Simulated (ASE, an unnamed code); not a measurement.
# ZnH4C2N4Cl2 (Pca2_1) (52 atoms): geometry optimisation

Aim: bring ZnH4C2N4Cl2 (Pca2_1) (52 atoms) to a nearby minimum of the energy and see what moves.

Method: Kohn-Sham DFT, r2SCAN+D4, PAW (set soft_2), plane waves, in the unnamed code.

**1. Starting point**

The cell holds 52 atoms: 4 Zn, 16 H, 8 C, 16 N and 8 Cl. Its edges and angles: a = 13.676 Å, b = 7.371 Å, c = 7.420 Å, α = 90.0°, β = 90.0°, γ = 90.0°. It derives from ZnH4C2N4Cl2 (Pca2_1), repeated 1×1×1. ZnH4C2N4Cl2, space group Pca2_1, structure from the Crystallography Open Database, 1 x 1 x 1 conventional cells; every coordinate displaced by a Gaussian of 0.02 Å.

As a file:

```
Zn H C N Cl
1.0
    13.67560    0.00000    0.00000
     0.00000    7.37100    0.00000
     0.00000    0.00000    7.42000
Zn H C N Cl
4 16 8 16 8
Direct
  0.42185 0.23440 0.71834
  0.57620 0.76189 0.22202
  0.92476 0.76794 0.72648
  0.07698 0.23386 0.22310
  0.69849 0.47458 0.61427
  0.30312 0.51710 0.10794
  0.19959 0.51964 0.61462
  0.80456 0.48379 0.11087
  0.58586 0.46160 0.62069
  0.41283 0.53977 0.12119
  0.08851 0.54129 0.61828
  0.91026 0.46136 0.11806
  0.79139 0.26923 0.75119
  0.20591 0.73497 0.25558
  0.29354 0.73187 0.75671
  0.70971 0.27389 0.25782
  0.74770 0.11939 0.85174
  0.25285 0.88526 0.34761
  0.24494 0.88696 0.85330
  0.75460 0.11817 0.35143
  0.65439 0.27379 0.74260
  0.34506 0.72429 0.24463
  0.15307 0.72562 0.74426
  0.84646 0.26977 0.24908
  0.57938 0.05482 0.91434
  0.42219 0.94141 0.41208
  0.08213 0.94465 0.92009
  0.91958 0.05423 0.41673
  0.64527 0.42143 0.65139
  0.35558 0.57883 0.14470
  0.14685 0.58171 0.64793
  0.85397 0.42036 0.14782
  0.74158 0.20868 0.79185
  0.25925 0.78709 0.29039
  0.24118 0.78718 0.79606
  0.75813 0.21370 0.28876
  0.56899 0.18532 0.79435
  0.42897 0.81405 0.29253
  0.06858 0.81485 0.79502
  0.92943 0.18050 0.29924
  0.58678 0.94588 0.01904
  0.41594 0.05335 0.52081
  0.08605 0.05958 0.02122
  0.91566 0.94147 0.52489
  0.40887 0.52344 0.62770
  0.59021 0.48004 0.12516
  0.90619 0.47598 0.62913
  0.09196 0.52334 0.12921
  0.33342 0.15626 0.96485
  0.66704 0.84185 0.46402
  0.83538 0.84413 0.96191
  0.16400 0.16300 0.46462
```

What the set-up can't give: Only the Γ point is sampled, in a cell whose shortest periodic width is 7 Å.

**2. Single point at the start**

The forces at the start show how far the geometry lies from a minimum of this functional.

The input, input.yaml:

```yaml
crystal:
  lattice:
    - [13.6756, 0.0, 0.0]
    - [0.0, 7.371, 0.0]
    - [0.0, 0.0, 7.42]
  atoms:
    - { symbol: Zn, position: [0.42185, 0.2344, 0.71834] }
    - { symbol: Zn, position: [0.5762, 0.76189, 0.22202] }
    - { symbol: Zn, position: [0.92476, 0.76794, 0.72648] }
    - { symbol: Zn, position: [0.07698, 0.23386, 0.2231] }
    [... 42 atom lines left out ...]
    - { symbol: Cl, position: [0.90619, 0.47598, 0.62913] }
    - { symbol: Cl, position: [0.09196, 0.52334, 0.12921] }
    - { symbol: Cl, position: [0.33342, 0.15626, 0.96485] }
    - { symbol: Cl, position: [0.66704, 0.84185, 0.46402] }
    - { symbol: Cl, position: [0.83538, 0.84413, 0.96191] }
    - { symbol: Cl, position: [0.164, 0.163, 0.46462] }
kpoints:
  mp_grid: { grid: [1, 1, 1] }
hamiltonian:
  xc: r2scan
  dispersion: d4
scf:
  occupations: { method: fermi_dirac, width: 0.05 }
output:
  forces: true
  stress: true
  populations: intrinsic
  dos:
    method: { smearing: { sigma: 0.1 } }
    de: 0.1
    projected: { site_lists: { C: [C], Cl: [Cl], H: [H], "N": ["N"], Zn: [Zn] } }
  eigenvalues: true
```

On the command line:

```
$ dft run input.yaml --threads 4 --pin off --max-ram 8192MiB --backend cpu --events-out ev --progress --plain --runs-dir out
```

Numbers of over 12 decimals in the logs are rounded to 6 here.

Log:

```text
Engine: dft, x86_64-unknown-linux-gnu
Pseudopotentials: kind: paw
Pseudopotential: Zn, paw, valence charge 12, recommended cutoff 500 eV (meta_gga), Zn.paw
Pseudopotential: H, paw, valence charge 1, recommended cutoff 500 eV (meta_gga), H.paw
Pseudopotential: C, paw, valence charge 4, recommended cutoff 500 eV (meta_gga), C.paw
Pseudopotential: N, paw, valence charge 5, recommended cutoff 500 eV (meta_gga), N.paw
Pseudopotential: Cl, paw, valence charge 7, recommended cutoff 500 eV (meta_gga), Cl.paw
[... 6 lines on functional and potentials left out ...]
Crystal: 52 atoms, lattice volume = 747.957 Å³
Basis set: ecut = 500 eV, 19041 PW (Γ), exchange–correlation on 400×216×240 points (64 copies of the dense FFT grid, shifted against one another)
Bands: 168, of which v1, the nominal top of the filled ones, is band 116 counted from 1 (115 counted from 0)
Symmetry: 1 space group operations
Space group: P1 (ITA 1), of the structure as read, at distance tolerance 9.1e-5 Å
k-points: 1
[... 15 lines on functional and potentials left out ...]
Initial density: superposition of atomic densities (neutral atoms: chi_scale 0, normalization atom), corrected by the library's trained network
Initial wavefunctions: pseudopotential atomic-orbital guess
Functional: x = r2scan, c = r2scan; τ floored in thin density (d = 2e-4 eV/Å³)
SCF iter   1: F=—  HF=-30408.969086 eV  |F-HF|=—  |Δ(HF+E_count)|=         —  Δρ=9.81e-3  dr2=3.99e-1  dr2_τ=6.79e0  ethr=1.77e-3  ⟨swp⟩=6.0  Hψ=755  notcnv=0  defer=22
preconditioner: auto → Resta (q_TF=auto, 2.245 Å⁻¹)  ε∞=2.7  [insulator: Δε(μ)=5.169 eV  Ē_g=15.796 eV  σ=0.050 eV  W_gap=1.00  n_scr=148 (ndim 8)  ℏωp=20.7 eV  f_vac=0.191  D(μ)=0.00/eV (n_scr^D=0)  ε∞_Penn≈2.7]
SCF iter   2: F=—  HF=-30408.147665 eV  |F-HF|=—  |Δ(HF+E_count)|=   8.21e-1  Δρ=4.06e-3  dr2=6.60e-2  dr2_τ=7.63e-3  ethr=1.72e-4  ⟨swp⟩=2.0  Hψ=319  notcnv=0  defer=43
SCF iter   3: F=—  HF=-30408.135232 eV  |F-HF|=—  |Δ(HF+E_count)|=   1.24e-2  Δρ=2.59e-3  dr2=2.32e-2  dr2_τ=9.66e-4  ethr=2.84e-5  ⟨swp⟩=2.0  Hψ=213  notcnv=0  defer=43
SCF iter   4: F=—  HF=-30408.128190 eV  |F-HF|=—  |Δ(HF+E_count)|=   7.04e-3  Δρ=4.30e-4  dr2=1.49e-3  dr2_τ=3.20e-4  ethr=9.99e-6  ⟨swp⟩=3.0  Hψ=348  notcnv=0  defer=43
SCF iter   5: F=—  HF=-30408.128311 eV  |F-HF|=—  |Δ(HF+E_count)|=   1.21e-4  Δρ=1.57e-4  dr2=1.99e-4  dr2_τ=2.34e-5  ethr=6.44e-7  ⟨swp⟩=2.0  Hψ=241  notcnv=0  defer=43
SCF iter   6: F=—  HF=-30408.128502 eV  |F-HF|=—  |Δ(HF+E_count)|=   1.91e-4  Δρ=6.66e-5  dr2=4.64e-5  dr2_τ=4.18e-6  ethr=8.60e-8  ⟨swp⟩=2.0  Hψ=228  notcnv=0  defer=43
SCF iter   7: F=—  HF=-30408.128844 eV  |F-HF|=—  |Δ(HF+E_count)|=   3.42e-4  Δρ=4.70e-5  dr2=2.05e-5  dr2_τ=2.56e-6  ethr=2.00e-8  ⟨swp⟩=2.0  Hψ=237  notcnv=0  defer=43
SCF iter   8: F=—  HF=-30408.128846 eV  |F-HF|=—  |Δ(HF+E_count)|=   2.50e-6  Δρ=9.96e-6  dr2=1.08e-6  dr2_τ=9.73e-8  ethr=8.83e-9  ⟨swp⟩=2.0  Hψ=237  notcnv=0  defer=43
SCF iter   9: F=—  HF=-30408.128848 eV  |F-HF|=—  |Δ(HF+E_count)|=   1.27e-6  Δρ=4.56e-6  dr2=1.72e-7  dr2_τ=1.50e-8  ethr=4.67e-10  ⟨swp⟩=2.0  Hψ=228  notcnv=0  defer=43
SCF iter  10: F=-30408.128848 eV  HF=-30408.128848 eV  |F-HF|=3.05e-8  |Δ(HF+E_count)|=   1.57e-7  Δρ=2.84e-6  dr2=5.43e-8  dr2_τ=4.54e-9  ethr=4.31e-11  ⟨swp⟩=19.0  Hψ=1275  notcnv=0
SCF 1 converged in 10 iterations: F = -30408.128848 eV  dr2 = 5.43e-8
  greatest PAW one-centre occupation: 0.987 electrons in one spin orbital (limit 2), on the Zn atom at site 1 (counted from 0), in its partial waves of l = 2
SCF converged after 10 iterations
Free energy (F): -30408.128848 eV
Harris-Foulkes:  -30408.128848 eV  (|F-HF|=3.05e-8)
Internal energy: -30408.128848 eV  (E = F + TS)
E sigma→0 (E₀):  -30408.128848 eV
Fermi energy:    2.502671 eV
--- Per-component energies (eV) ---
  E_band       = -1624.374023
  E_kinetic    = 4935.801301
  E_local      = -21341.246781  (includes V_loc(G=0)·N_el)
  E_nonlocal   = 3722.969638
  E_hartree    = 8132.612377
  E_xc         = -2789.486614
  E_vxc        = -3366.761325  (∫ρ·V_xc dr)
  E_paw        = -15651.475751  (= ΣΔE_a)
  E_vpaw       = -2040.481964  (= ΣTr[D̂ρ^β])
  E_aug_tail   = -0.009421  (compensation charges beyond the density's cutoff)
  E_vtau       = 200.131625  (kinetic-family band-sum trace: ∫τ·v_τ [+ j·A + Jᵃ·Aᵃ] dr)
  E_ewald      = -7412.660948
  E_disp       = -2.139696  (pairwise vdW)
  E_core_change = -2.492953  (= ΣΔE_core)
  E_smearing   = -0.000000  (= −TS)
  E_closure    = -0.000000  (closes the sum)
  Σ components = -30408.128848   (vs F -30408.128848, Δ=0.00e0)
--- Forces (eV/Å), atoms counted from 1 ---
  atom   1  Zn    -0.05163109    -0.13745529     0.24477661
  atom   2  Zn     0.28215634     0.42968917     0.01960642
  atom   3  Zn    -0.25098158    -0.31185725    -0.18001099
  atom   4  Zn     0.09044211     0.20505806    -0.01283678
  atom   5  H      7.88111744     4.81654419    -3.18619678
  atom   6  H     -6.07648473    -3.99052521    -2.34197271
  atom   7  H      6.43801669    -4.08900667    -2.20379970
  atom   8  H     -8.34015025     5.14434436    -2.93974316
  atom   9  H     -6.74144052     2.70426000    -1.87459081
  atom  10  H     10.80739298    -4.11309729    -2.39700150
  atom  11  H     -8.03569867    -3.28283564    -2.24938175
  atom  12  H     10.37968060     3.88360695    -2.67856341
  atom  13  H      8.18034150     4.88927988    -3.12561119
  atom  14  H     -8.73026857    -5.00876875    -3.21021337
[...]
atom  51  Cl     0.02877930    -0.08342843     0.07893835
  atom  52  Cl    -0.02884622    -0.00418352    -0.06312058
  max |Σ_I F_I| component: 1.30e-4 eV/Å
--- Stress (GPa, compression-positive) ---
       14.900119      -0.460484      -0.182737
       -0.460481      12.259792      -1.069874
       -0.182737      -1.069876       5.115655
  P = ⅓ Tr σ = 10.7585 GPa (107.585 kbar)
--- Band table (eV) ---
  k-point 0: bands = ["-21.4950", "-21.4884", "-21.3740", "-21.3403", [... 152 levels ...], "10.4258", "10.5082", "10.7945", "10.8495", "10.9518", "11.0069", "11.1652", "11.3132", "11.3766", "11.4534", "11.5181", "11.5652"]
--- intrinsic populations: 52 sites ---
  site symbol       q [e]
     0     Zn     10.5639
     1     Zn     10.5672
     2     Zn     10.5569
[...]
51     Cl      7.7580
  spilling = 0.000000 (of n_electrons = 232.000000)
```

Wall time 15 s (4 threads of AMD EPYC 7R43, shared host); peak memory 2 GiB; 54 s of CPU time.

The run gave:

- free energy: -30408.1288 eV
- free energy per atom: -584.7717 eV/atom
- SCF cycles: 10
- pressure: 10.76 GPa
- r.m.s. force component: 4.566 eV/Å
- longest force: 19.17 eV/Å
- Fermi energy: 2.503 eV
- gap (highest filled to lowest empty level): 5.085 eV

The r.m.s. force component of 4.6 eV/Å and the pressure of 11 GPa set the starting point.

Neighbours are counted within 1.27 Å (H-N), 1.77 Å (N-C), 2.52 Å (N-Zn), 2.68 Å (Cl-Zn).

Length of the force by element and coordination:

```
element  coordination  atoms  mean length of the force (eV/Å)  spread   least   most
      C           all      8                             2.74    1.70   0.337   5.46
      C             2      4                             2.88    2.30   0.337   5.46
      C             3      4                             2.60   0.674    1.70   3.54
     Cl           all      8                            0.325   0.186  0.0695  0.565
      H           all     16                             11.0    2.86    7.50   19.2
      N           all     16                             6.33    5.28   0.242   17.2
      N             2      4                             2.18    1.99   0.242   5.07
      N             3     12                             7.72    5.30   0.345   17.2
     Zn           all      4                            0.366   0.116   0.225  0.514
```

**3. Cell and atoms relaxed**

The cell is relaxed with the atoms, since the starting lattice needn't suit this functional.

input.yaml, the sections that differ from step 2:

```yaml
output:
  forces: true
relax:
  f_tol: 0.05
  max_steps: 200
  cell: {}
# crystal, kpoints, hamiltonian, scf: as in step 2
```

Log:

```text
[...]
Crystal: 52 atoms, lattice volume = 747.957 Å³
Basis set: ecut = 500 eV, 19041 PW (Γ), exchange–correlation on 400×216×240 points (64 copies of the dense FFT grid, shifted against one another)
Bands: 168, of which v1, the nominal top of the filled ones, is band 116 counted from 1 (115 counted from 0)
Symmetry: 1 space group operations
[...]
k-points: 1
[...]
SCF iter   1: F=—  HF=-30408.969089 eV  |F-HF|=—  |Δ(HF+E_count)|=         —  Δρ=9.81e-3  dr2=3.99e-1  dr2_τ=6.79e0  ethr=1.77e-3  ⟨swp⟩=6.0  Hψ=755  notcnv=0  defer=22
[...]
SCF iter   3: F=—  HF=-30408.135249 eV  |F-HF|=—  |Δ(HF+E_count)|=   1.24e-2  Δρ=2.59e-3  dr2=2.32e-2  dr2_τ=9.66e-4  ethr=2.84e-5  ⟨swp⟩=2.0  Hψ=213  notcnv=0  defer=10
automatic band count: iteration 3 solves 135 bands in place of 168: the levels show a gap, and the empty bands left out lie too high to hold charge; the band table lists the bands solved (type scf.n_extra_bands for more)
SCF iter   4: F=—  HF=-30408.128207 eV  |F-HF|=—  |Δ(HF+E_count)|=   7.04e-3  Δρ=4.29e-4  dr2=1.49e-3  dr2_τ=3.19e-4  ethr=9.99e-6  ⟨swp⟩=3.0  Hψ=313  notcnv=0  defer=10
[...]
SCF iter  10: F=-30408.128848 eV  HF=-30408.128848 eV  |F-HF|=3.19e-8  |Δ(HF+E_count)|=   1.64e-7  Δρ=2.87e-6  dr2=5.50e-8  dr2_τ=4.59e-9  ethr=4.31e-11  ⟨swp⟩=5.0  Hψ=513  notcnv=0
SCF 1 converged in 10 iterations: F = -30408.128848 eV  dr2 = 5.50e-8
[...]
relax step   1: F+E_penalty+E_count = -30408.12884767 eV  Δ(F+E_penalty+E_count) = +0.000e0 eV  max|allowed force component| = 1.594e1 eV/Å  Δτ_max = 0.0000 Å  P = +10.759 GPa  Ω = 747.957 Å³  (10 SCF iters, dr2 threshold 1.00e-7 eV, accepted)
[... from here on, the SCF cycles and remarks between the steps are left out ...]
relax step   2: F+E_penalty+E_count = -30419.96531191 eV  Δ(F+E_penalty+E_count) = -1.184e1 eV  max|allowed force component| = 1.948e0 eV/Å  Δτ_max = 0.1941 Å  P = +1.421 GPa  Ω = 742.602 Å³  energy of the carried Pulay correction = +2.291e-3 eV  (8 SCF iters, dr2 threshold 5.20e-6 eV, accepted)
relax step   3: F+E_penalty+E_count = -30420.41995638 eV  Δ(F+E_penalty+E_count) = -4.546e-1 eV  max|allowed force component| = 9.055e-1 eV/Å  Δτ_max = 0.1664 Å  P = -0.040 GPa  Ω = 750.361 Å³  energy of the carried Pulay correction = -1.023e-3 eV  (8 SCF iters, dr2 threshold 5.20e-6 eV, accepted)
relax step   4: F+E_penalty+E_count = -30420.43946008 eV  Δ(F+E_penalty+E_count) = -1.950e-2 eV  max|allowed force component| = 8.438e-1 eV/Å  Δτ_max = 0.1876 Å  P = +0.322 GPa  Ω = 730.434 Å³  energy of the carried Pulay correction = +7.557e-3 eV  (8 SCF iters, dr2 threshold 5.20e-6 eV, accepted)
relax step   5: F+E_penalty+E_count = -30420.56187440 eV  Δ(F+E_penalty+E_count) = -1.224e-1 eV  max|allowed force component| = 2.985e-1 eV/Å  Δτ_max = 0.2000 Å  P = -0.004 GPa  Ω = 726.569 Å³  energy of the carried Pulay correction = +9.248e-3 eV  (8 SCF iters, dr2 threshold 5.20e-6 eV, accepted)
relax step   6: F+E_penalty+E_count = -30420.57913460 eV  Δ(F+E_penalty+E_count) = -1.726e-2 eV  max|allowed force component| = 1.280e-1 eV/Å  Δτ_max = 0.0620 Å  P = -0.063 GPa  Ω = 731.279 Å³  energy of the carried Pulay correction = +7.189e-3 eV  (7 SCF iters, dr2 threshold 5.20e-6 eV, accepted)
relax step   7: F+E_penalty+E_count = -30420.58863028 eV  Δ(F+E_penalty+E_count) = -9.496e-3 eV  max|allowed force component| = 1.174e-1 eV/Å  Δτ_max = 0.0278 Å  P = -0.085 GPa  Ω = 728.220 Å³  energy of the carried Pulay correction = +8.525e-3 eV  (7 SCF iters, dr2 threshold 1.02e-6 eV, accepted)
relax step   8: F+E_penalty+E_count = -30420.59987336 eV  Δ(F+E_penalty+E_count) = -1.124e-2 eV  max|allowed force component| = 9.292e-2 eV/Å  Δτ_max = 0.0582 Å  P = -0.073 GPa  Ω = 722.378 Å³  energy of the carried Pulay correction = +1.109e-2 eV  (8 SCF iters, dr2 threshold 8.62e-7 eV, accepted)
relax step   9: F+E_penalty+E_count = -30420.60896979 eV  Δ(F+E_penalty+E_count) = -9.096e-3 eV  max|allowed force component| = 8.049e-2 eV/Å  Δτ_max = 0.0593 Å  P = -0.049 GPa  Ω = 716.152 Å³  energy of the carried Pulay correction = +1.385e-2 eV  (9 SCF iters, dr2 threshold 5.40e-7 eV, accepted)
relax step  10: F+E_penalty+E_count = -30420.61759760 eV  Δ(F+E_penalty+E_count) = -8.628e-3 eV  max|allowed force component| = 5.519e-2 eV/Å  Δτ_max = 0.0825 Å  P = -0.054 GPa  Ω = 709.623 Å³  energy of the carried Pulay correction = +1.677e-2 eV  (8 SCF iters, dr2 threshold 4.05e-7 eV, accepted)
relax step  11: F+E_penalty+E_count = -30420.62179460 eV  Δ(F+E_penalty+E_count) = -4.197e-3 eV  max|allowed force component| = 4.965e-2 eV/Å  Δτ_max = 0.0365 Å  P = +0.029 GPa  Ω = 706.304 Å³  energy of the carried Pulay correction = +1.826e-2 eV  (9 SCF iters, dr2 threshold 1.90e-7 eV, accepted)
relax step  12: F+E_penalty+E_count = -30420.62331306 eV  Δ(F+E_penalty+E_count) = -1.518e-3 eV  max|allowed force component| = 4.495e-2 eV/Å  Δτ_max = 0.0151 Å  P = +0.030 GPa  Ω = 705.452 Å³  energy of the carried Pulay correction = +1.865e-2 eV  (10 SCF iters, accepted)
relax step  13: F+E_penalty+E_count = -30420.62453203 eV  Δ(F+E_penalty+E_count) = -1.219e-3 eV  max|allowed force component| = 8.508e-3 eV/Å  Δτ_max = 0.0164 Å  P = -0.005 GPa  Ω = 704.732 Å³  energy of the carried Pulay correction = +1.897e-2 eV  (9 SCF iters, dr2 threshold 8.57e-9 eV, accepted)
relax step  14: F+E_penalty+E_count = -30420.61263067 eV  Δ(F+E_penalty+E_count) = +1.190e-2 eV  max|allowed force component| = 7.917e-3 eV/Å  Δτ_max = 0.0000 Å  P = -0.019 GPa  Ω = 704.732 Å³  stress off target by 2.79e-2 GPa  SCF on the basis re-selected at this cell (its energy is not comparable with the rows above)  (6 SCF iters)
basis re-selected at this cell: Δ(F+E_penalty+E_count) = +1.190e-2 eV, ΔP = -0.014 GPa vs the last step (what re-selecting the basis moved, of the pressure what is left beyond the Pulay correction that the steps carried, after the strain that the cell walked since its last selection, [...]
SCF converged after 6 iterations
Free energy (F): -30420.612631 eV
[...]
Internal energy: -30420.612631 eV  (E = F + TS)
E sigma→0 (E₀):  -30420.612631 eV
Fermi energy:    3.003066 eV
[...]
--- Forces (eV/Å), atoms counted from 1 ---
  atom   1  Zn     0.00523070    -0.00272967    -0.00664259
  atom   2  Zn    -0.00506961     0.00247228    -0.00659766
  atom   3  Zn     0.00424971     0.00352510    -0.00614766
  atom   4  Zn    -0.00554774    -0.00448402    -0.00629572
  atom   5  H      0.00103450     0.00059792    -0.00138915
  atom   6  H      0.00033778    -0.00052897    -0.00076026
  atom   7  H     -0.00099275    -0.00118418    -0.00058799
  atom   8  H      0.00142136     0.00137018    -0.00103053
  atom   9  H      0.00017882    -0.00054649     0.00215850
  atom  10  H     -0.00130449     0.00091608     0.00157390
  atom  11  H     -0.00082186     0.00024554     0.00193778
  atom  12  H     -0.00069967     0.00015383     0.00200271
  atom  13  H      0.00177848    -0.00074993    -0.00119200
  atom  14  H     -0.00209880     0.00037411    -0.00006198
[...]
atom  51  Cl    -0.00454209     0.00230022     0.00532232
  atom  52  Cl     0.00569150    -0.00187909     0.00710248
  max |Σ_I F_I| component: 5.80e-5 eV/Å
--- Stress (GPa, compression-positive) ---
       -0.006862      -0.000170       0.001262
       -0.000170      -0.027881      -0.000030
        0.001262      -0.000030      -0.021731
  P = ⅓ Tr σ = -0.0188 GPa (-0.188 kbar)
--- Relaxed structure (13 steps of the walk, 13 accepted, 1 SCFs on fresh bases) ---
  F+E_penalty+E_count = -30420.61263067 eV   max|allowed force component| = 7.917e-3 eV/Å   (the final SCF, on the basis selected at the relaxed cell)
  cell:  # Å, volume = 704.7317 Å³
    - [12.980726, -0.000384871, 0.000899093]
    - [-0.000207441, 7.697505, -6.943912859006553e-5]
    - [0.000487823, -6.990073723216473e-5, 7.053016]
  atoms:
    - { symbol: Zn, position: [0.432396, 0.242225, 0.715439] }
    - { symbol: Zn, position: [0.567806, 0.757959, 0.215399] }
    - { symbol: Zn, position: [0.932387, 0.757992, 0.714859] }
    - { symbol: Zn, position: [0.067801, 0.242412, 0.214850] }
[...]
- { symbol: Cl, position: [0.165757, 0.185637, 0.464229] }
```

Elapsed: 2.5 min, on 4 threads; peak memory 2.1 GiB; 9.5 min of CPU time.

The steps of the relaxation:

| step | energy less that of the first step (eV) | largest force component (eV/Å) | pressure (GPa) | volume (Å³) |
| --- | --- | --- | --- | --- |
| 1 | 0.0000 | 15.9355 | 10.76 | 747.96 |
| 2 | -11.8365 | 1.9483 | 1.42 | 742.60 |
| 3 | -12.2911 | 0.9055 | -0.04 | 750.36 |
| 4 | -12.3106 | 0.8438 | 0.32 | 730.43 |
| 5 | -12.4330 | 0.2985 | 0.00 | 726.57 |
| 6 | -12.4503 | 0.1280 | -0.06 | 731.28 |
| 7 | -12.4598 | 0.1174 | -0.09 | 728.22 |
| 8 | -12.4710 | 0.0929 | -0.07 | 722.38 |
| 9 | -12.4801 | 0.0805 | -0.05 | 716.15 |
| 10 | -12.4888 | 0.0552 | -0.05 | 709.62 |
| 11 | -12.4929 | 0.0497 | 0.03 | 706.30 |
| 12 | -12.4945 | 0.0450 | 0.03 | 705.45 |
| 13 | -12.4957 | 0.0085 | 0.00 | 704.73 |
| 14* | -12.4838 | 0.0079 | -0.02 | 704.73 |

Relaxation steps marked * repeat the geometry before them on a plane-wave basis chosen anew for their cell, so energy and pressure can jump there.

| cell as run | before | after | change |
| --- | --- | --- | --- |
| a (Å) | 13.676 | 12.981 | -5.1 % |
| b (Å) | 7.371 | 7.698 | +4.4 % |
| c (Å) | 7.420 | 7.053 | -4.9 % |
| volume (Å³/atom) | 14.38 | 13.55 | -5.8 % |

The atoms that moved most (Å, as changes of fractional coordinates times the final cell):

| atom | dx | dy | dz | length |
| --- | --- | --- | --- | --- |
| H20 | -0.340 | -0.405 | -0.068 | 0.533 |
| H8 | -0.515 | -0.094 | 0.080 | 0.530 |
| H16 | -0.508 | -0.138 | 0.011 | 0.526 |
| H17 | 0.314 | -0.415 | -0.069 | 0.525 |
| H6 | -0.496 | 0.090 | 0.101 | 0.514 |
| H19 | 0.349 | 0.367 | -0.079 | 0.512 |
| H13 | 0.496 | -0.102 | 0.060 | 0.510 |
| H18 | -0.318 | 0.382 | -0.042 | 0.499 |

The relaxation changed the energy by -240 meV/atom, and atoms moved by 0.33 Å r.m.s., 0.53 Å at most.

(Part 1 of 2 ends here.)

[Logs are printed without paths, hosts, clocks, repeated set-up lines and the standing remarks that a program may print on its own settings, such as how far it seeks lower states.]

[Hosts, paths, dates, database ids (printed as entryN), source tags and the programs' standing remarks are cut or masked in the printed files.]
